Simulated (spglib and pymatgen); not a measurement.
La₃NbO₇: one structure

This cell was written in a non-standard basis with a shifted origin.

```yaml
crystal:
  lattice:
    - [5.58954, -3.78948, 0.00000]
    - [5.58954, 3.78948, 0.00000]
    - [5.58954, -3.78948, 7.81336]
  atoms:
    - { symbol: La, position: [0.70231, 0.97297, 0.78936] }
    - { symbol: La, position: [0.92763, 0.04429, 0.03936] }
    - { symbol: La, position: [0.15295, 0.11561, 0.28936] }
    - { symbol: La, position: [0.24895, 0.51961, 0.78936] }
    - { symbol: La, position: [0.42763, 0.04429, 0.53936] }
    - { symbol: La, position: [0.60631, 0.56897, 0.28936] }
    - { symbol: Nb, position: [0.92763, 0.54429, 0.53936] }
    - { symbol: Nb, position: [0.42763, 0.54429, 0.03936] }
    - { symbol: O, position: [0.89969, 0.85690, 0.50559] }
    - { symbol: O, position: [0.33236, 0.14982, 0.78936] }
    - { symbol: O, position: [0.52290, 0.93876, 0.28936] }
    - { symbol: O, position: [0.61113, 0.61079, 0.78936] }
    - { symbol: O, position: [0.77401, 0.48258, 0.00559] }
    - { symbol: O, position: [0.07210, 0.88956, 0.78936] }
    - { symbol: O, position: [0.33215, 0.85690, 0.07313] }
    - { symbol: O, position: [0.24413, 0.47779, 0.28936] }
    - { symbol: O, position: [0.08125, 0.60600, 0.07313] }
    - { symbol: O, position: [0.52311, 0.23168, 0.00559] }
    - { symbol: O, position: [0.78316, 0.19902, 0.28936] }
    - { symbol: O, position: [0.95557, 0.23168, 0.57313] }
    - { symbol: O, position: [0.20647, 0.48258, 0.57313] }
    - { symbol: O, position: [0.64879, 0.60600, 0.50559] }
```

Q: What is the symmetry of this crystal? Give space group, standard cell and sites.

A: Orthorhombic, point group mmm, Pearson symbol oS44; the primitive cell holds 22 atoms. Sites, in one of the equivalent choices of origin:

Space group Cmcm (No. 63); a = 11.1791 Å, b = 7.5790 Å, c = 7.8134 Å, α = β = γ = 90.00°

```csv
atom,site,symmetry,x,y,z
La,8g,..m,0.2267,0.2980,0.2500
La,4a,2/m..,0.0000,0.0000,0.0000
Nb,4b,2/m..,0.0000,0.5000,0.0000
O,4c,m2m,0.0000,0.4335,0.2500
O,8g,..m,0.1301,0.0246,0.2500
O,16h,1,0.3746,0.1872,0.0338
```

The structure is the DFT-relaxed one (GGA, GGA+U or r2SCAN) of Materials Project entry mp-12287. Worked out with spglib and pymatgen to 0.01 Å.
